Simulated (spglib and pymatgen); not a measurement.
```yaml
crystal:
  lattice:
    - [2.77623, 0.00000, 0.00000]
    - [-1.38812, 2.40429, 0.00000]
    - [0.00000, 0.00000, 4.10622]
  atoms:
    - { symbol: Li, position: [0.00000, 0.00000, 0.00000] }
    - { symbol: Pd, position: [0.33333, 0.66667, 0.50000] }
```

Task: Give it as an XYZ file.

Result: 
```xyz
2
Lattice="2.7762 0.0000 0.0000 -1.3881 2.4043 0.0000 0.0000 0.0000 4.1062" Properties=species:S:1:pos:R:3 pbc="T T T"
Li     0.0000     0.0000     0.0000
Pd     0.0000     1.6029     2.0531
```

Coordinates from mp-2744 of the Materials Project (computed, not measured). (spglib and pymatgen; tolerance 0.01 Å.)
